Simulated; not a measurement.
**Quick settings and what they miss: InPd3 (P4/mmm, 4 atoms in the cell)**

Self-consistent single point.

```
InPd3
1.0
    4.16772     0.00000     0.00000
    0.00000     4.16772     0.00000
    0.00000     0.00000     4.04546
In Pd
1 3
Direct
  0.00000   0.00000   0.00000
  0.50000   0.50000   0.00000
  0.50000   0.00000   0.50000
  0.00000   0.50000   0.50000
```

Method: PBEsol, default PAW files made with PBE (plane waves).

Base settings: basis.ecutwfc = 420 eV; kpoints.mp_grid.grid = 7 7 7; hamiltonian.xc = pbesol; hamiltonian.pseudopotentials = {kind: paw} (the program's default PAW files); scf.occupations.method = fermi_dirac; scf.occupations.width = 0.05 eV.

Tight run (finer mesh or higher cutoff; not a proven limit): basis.ecutwfc: 420 eV → 590 eV; kpoints.mp_grid.grid: 7 7 7 → 10 10 10; scf.convergence.dr2_threshold: default (1e-07 eV) → 1e-09 eV. It gave Fermi level (on the code's own zero) 15.65 eV; pressure -14.63 GPa.

Quick runs, as changes from the base:
- A: the base itself
- B: basis.ecutwfc: 420 eV → 295 eV; kpoints.mp_grid.grid: 7 7 7 → 8 8 8
- C: basis.ecutwfc: 420 eV → 250 eV; kpoints.mp_grid.grid: 7 7 7 → 3 3 3; scf.occupations.width: 0.05 eV → 0.2 eV
- D: basis.ecutwfc: 420 eV → 335 eV; kpoints.mp_grid.grid: 7 7 7 → 6 6 6; scf.occupations.method: fermi_dirac → gaussian; scf.occupations.width: 0.05 eV → 0.272 eV
- E: basis.ecutwfc: 420 eV → 250 eV; kpoints.mp_grid.grid: 7 7 7 → 6 6 6; hamiltonian.xc: pbesol → lda; scf.occupations.method: fermi_dirac → cold; scf.occupations.width: 0.05 eV → 0.272 eV [LDA (PW92)]
- F: basis.ecutwfc: 420 eV → 210 eV; kpoints.mp_grid.grid: 7 7 7 → 2 2 2; scf.convergence.dr2_threshold: default (1e-07 eV) → 0.0001 eV

Energies are extrapolated to zero smearing width, which holds to low order in the width alone.

Dashes: energy of E, another energy zero.

† marks runs with another functional, U, potentials or spin treatment: their distance from the tight run is not a convergence error alone.

The count of work is k-points × plane waves × bands × iterations; it is no time. 

Pressures in the table are the program's without its Pulay estimate, at a fixed set of plane waves; the tight run's value above holds the estimate.

The starting cell comes from a database of computed structures (which also holds hypothetical and non-ambient phases and stackings), without a prior relaxation at this level. Its lattice was rescaled by a random factor within 2.5 % of one. Spin polarisation is off. In the base run, with a pressure of about -15 GPa the cell is away from its equilibrium volume at this level.

```
run  energy less tight (meV/atom)  pressure less tight (GPa)  count of work / tight
---  ----------------------------  -------------------------  ---------------------
A                             2.1                       0.03                   0.15
B                           212.3                     -18.71                   0.16
C                          1548.8                     -96.22                  0.010
D                            23.7                      -3.11                   0.11
E†                              –                    -103.50                  0.067
F                          7652.4                    -349.82                 0.0077
```

Among the runs at the tight run's level, the energy misses run from 2.1 to 7652.4 meV/atom.

Keys are those of the program.
